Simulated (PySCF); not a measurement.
Gas-phase reaction: CH3SiH2 + C3H6 (cyclic) = (CH3)2Si + C2H5

Energies from PySCF, thermal terms from the rigid-rotor harmonic-oscillator model, ideal gas at 1 bar. S°(298 K) at PBE0/def2-TZVP differs from the NASA 1993 table for C2H5 (+9 J/mol/K); whether the harmonic model or the table's entry is off was not settled. † marks an energy on the PBE0/def2-TZVP geometry and frequencies; other levels use their own. CCSD(T) freezes the core. 6-31G* has spherical d functions here. Open shells (unrestricted): CH3SiH2 (multiplicity 2), C2H5 (multiplicity 2); the rest are closed-shell singlets. B3LYP is the form with VWN-RPA correlation. No R ln 2 is added for the mirror-image form of (CH3)2Si. CH3SiH2, (CH3)2Si: computed as isolated molecules; such fragments, hydroxides, amides, oligomers or adducts are transient or little studied in the gas. CCSD(T) isn't extrapolated to the basis-set limit; its ΔH°(298 K) is 81.7 kJ in def2-SVP and 69.8 kJ in def2-TZVPP. The harmonic model lacks anharmonicity and excited electronic states, which grow with temperature; levels with a mode under 35 cm⁻¹ are left out. Internal rotation in CH3SiH2, (CH3)2Si, C2H5 is treated as a harmonic vibration of one conformer, which makes the entropy rough.

ΔH° and ΔS° at 298 K: B3LYP/6-31G* 68 kJ, 50 J/K; B3LYP/def2-TZVP† 64 kJ, 49 J/K; BLYP/def2-TZVP† 57 kJ, 49 J/K; CCSD(T)/def2-SVP† 82 kJ, 49 J/K.

Question: With the heat capacities included, give log10 K (1 bar) at 500, 600, 1000, 1600, 1800 K from B3LYP/6-31G*, B3LYP/def2-TZVP†, BLYP/def2-TZVP†, CCSD(T)/def2-SVP†.

Answer: 
| T (K) | B3LYP/6-31G* | B3LYP/def2-TZVP† | BLYP/def2-TZVP† | CCSD(T)/def2-SVP† |
|---|---|---|---|---|
| 500 | -4.4 | -4.0 | -3.3 | -5.9 |
| 600 | -3.2 | -2.9 | -2.3 | -4.4 |
| 1000 | -0.7 | -0.5 | -0.1 | -1.4 |
| 1600 | 0.8 | 0.9 | 1.1 | 0.3 |
| 1800 | 1.0 | 1.1 | 1.3 | 0.6 |
